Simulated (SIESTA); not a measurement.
Worked example: self-consistent single point of Mg₃Sb₂ (P1, 5 atoms in the cell) in SIESTA.

Method of the run: GGA PBE, numerical atomic orbitals DZP, PseudoDojo PBE standard norm-conserving potentials (rewritten from UPF to PSML) run with SIESTA.

The change in words: atoms moved at random. Reference geometry:
```yaml
crystal:
  lattice:
    - [2.28000, -3.94908, 0.00000]
    - [2.28000, 3.94908, 0.00000]
    - [0.00000, 0.00000, 7.23000]
  atoms:
    - { symbol: Mg, position: [0.00000, 0.00000, 0.00000] }
    - { symbol: Mg, position: [0.33333, 0.66667, 0.63400] }
    - { symbol: Mg, position: [0.66667, 0.33333, 0.36600] }
    - { symbol: Sb, position: [0.33333, 0.66667, 0.22800] }
    - { symbol: Sb, position: [0.66667, 0.33333, 0.77200] }
```

Reference input (self-consistent single point, DFT, GGA PBE, numerical atomic orbitals DZP, PseudoDojo PBE standard norm-conserving potentials (rewritten from UPF to PSML)): XC.functional = GGA; XC.authors = PBE; potentials = PseudoDojo PBE standard; PAO.BasisSize = DZP; PAO.EnergyShift = 0.005 Ry; MeshCutoff = 350 Ry; kgrid.MonkhorstPack = 5 5 3; OccupationFunction = FD; ElectronicTemperature = 20 meV; MaxSCFIterations = 150; SCF.Mixer.Method = Broyden; SCF.Mixer.Weight = 0.2. This run's input differs from it in these lines:

```diff
@@ -12,4 +12,4 @@
 %block LatticeVectors
-     4.308575564   -7.462671783    0.000000000
-     4.308575564    7.462671783    0.000000000
+     4.308575564   -7.462672085    0.000000000
+     4.308575564    7.462672085    0.000000000
      0.000000000    0.000000000   13.662719881
@@ -18,7 +18,7 @@
 %block AtomicCoordinatesAndAtomicSpecies
-     0.000000000    0.000000000    0.000000000  1
-     4.308575564    2.487557311    8.662164405  1
-     4.308575564   -2.487557311    5.000555476  1
-     4.308575564    2.487557311    3.115100133  2
-     4.308575564   -2.487557311   10.547619748  2
+    -0.116727929    0.030522329    0.055620933  1
+     4.229832037    2.511592141    8.692263376  1
+     4.432016254   -2.499816044    4.873246253  1
+     4.294464979    2.439868400    3.175325402  2
+     4.394721224   -2.482159362   10.528983798  2
 %endblock AtomicCoordinatesAndAtomicSpecies
```

The program printed (abridged):

```
        iscf     Eharris(eV)        E_KS(eV)     FreeEng(eV)     dDmax    Ef(eV) dHmax(eV)
   scf:    1    -9784.403780    -9795.246726    -9795.246726  1.725182 -3.646370  5.005576
   scf:    2    -9795.823014    -9795.554454    -9795.554454  0.052763 -3.596234  3.918569
   scf:    3    -9795.921135    -9795.779400    -9795.780907  0.070434 -3.563605  1.150214
   scf:    4    -9795.798679    -9795.790922    -9795.792356  0.014772 -3.626380  0.431501
   scf:    5    -9795.798493    -9795.795251    -9795.796686  0.015129 -3.661707  0.071412
   [... 2 lines left out ...]
   scf:    8    -9795.795391    -9795.795391    -9795.796833  0.000122 -3.663573  0.002358
   scf:    9    -9795.795391    -9795.795391    -9795.796833  0.000086 -3.663738  0.001672
   scf:   10    -9795.795391    -9795.795391    -9795.796833  0.000070 -3.663869  0.001217
   scf:   11    -9795.795391    -9795.795391    -9795.796834  0.000052 -3.663958  0.000801
SCF Convergence by DM+H criterion
max |DM_out - DM_in|         :     0.0000524950
max |H_out - H_in|      (eV) :     0.0008005171
SCF cycle converged after 11 iterations

Using DM_out to compute the final energy and forces

siesta: E_KS(eV) =            -9795.7954

siesta: E_KS - E_eggbox =     -9795.7954

siesta: Atomic forces (eV/Ang):
     1    0.131625   -0.033488   -0.181978
     2    0.452412   -0.107209    0.042821
     3   -0.391944   -0.031625    0.267885
     4    0.259899    0.105790   -0.578301
     5   -0.415137    0.058535    0.407564
   Tot    0.036854   -0.007997   -0.042009
   Max    0.578301
   Res    0.288790    sqrt( Sum f_i^2 / 3N )
   Max    0.578301    constrained

Stress tensor Voigt[x,y,z,yz,xz,xy] (kbar):      -39.34      -40.41      -27.03        0.20        8.27       12.58
   [... lines left out ...]
siesta: FreeEng =     -9795.796834
   [... lines left out ...]
siesta:    -0.024555    0.007854    0.005163
siesta:     0.007854   -0.025224    0.000127
siesta:     0.005162    0.000127   -0.016871

siesta: Cell volume =        130.196297 Ang**3

siesta: Pressure (static):
siesta:                Solid            Molecule  Units
siesta:           0.00024197          0.00018885  Ry/Bohr**3
siesta:           0.02221642          0.01733972  eV/Ang**3
siesta:          35.59462249         27.78129761  kBar
```

The run converged in 11 iterations. Against the reference run the free energy rises by 14.6 meV/atom, the pressure goes from 3.32 to 3.56 GPa and the largest force goes from 0.401 to 0.643 eV/Å.

The starting cell has typed, rounded lattice constants, without a prior relaxation at this level. For this run, on top of that: atoms moved at random. Values carry the incompleteness of an atom-centred basis. With a pressure of about 4 GPa the cell is away from its equilibrium volume at this level. The run gives no clean gap (levels at the Fermi energy touch, overlap or are partly filled at this smearing), which alone does not show that the compound is a metal.
